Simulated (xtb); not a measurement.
CH6O2Si2, SMILES O=C(O)[SiH2][SiH3]. All values are semi-empirical tight-binding results from xtb (GFN2-xTB unless named), good for trends rather than for accurate numbers. Geometry: GFN2-xTB. One conformer was computed; it need not be the lowest.

Optimised geometry:

Bonds (Å): O1–C2 1.206, C2–O3 1.341, C2–Si4 1.911, O3–H6 0.973, Si4–Si5 2.316, Si4–H7 1.466, Si4–H8 1.466, Si5–H9 1.465, Si5–H10 1.467, Si5–H11 1.465. Bond angles (°): O1–C2–O3 121.8, O1–C2–Si4 126.3, O3–C2–Si4 111.8, C2–O3–H6 111.1, C2–Si4–Si5 107.6, C2–Si4–H7 104.6, C2–Si4–H8 105.4, Si5–Si4–H7 115.5, Si5–Si4–H8 114.9, H7–Si4–H8 108.0, Si4–Si5–H9 112.9, Si4–Si5–H10 112.4, Si4–Si5–H11 110.5, H9–Si5–H10 106.8, H9–Si5–H11 107.1, H10–Si5–H11 106.8.
Charge 0, spin multiplicity 1.

```
Property                                              Result
---------------------------------------------  -------------
orbital gap                                          3.39 eV
dipole moment                                         1.90 D
zero-point energy                              39.2 kcal/mol
G − E(el) at 298.15 K (modified RRHO)          18.3 kcal/mol
static polarisability (D4 model)                  78.0 bohr³
solvation energy, GFN2-xTB/ALPB(water)         -6.2 kcal/mol
solvation energy, GFN2-xTB/ALPB(acetonitrile)  -7.5 kcal/mol
```

Problem. Give the atomic charges and the Wiberg bond orders between heavy atoms. (The exact figures need the calculation; the answer reports its results.)

Solution. charges (e) O1 -0.43, C2 0.23, O3 -0.39, Si4 0.35, Si5 0.37, H6 0.32, H7 -0.08, H8 -0.08, H9 -0.09, H10 -0.10, H11 -0.11. Bond orders O1–C2 1.80, C2–O3 1.15, C2–Si4 0.79, Si4–Si5 0.85.
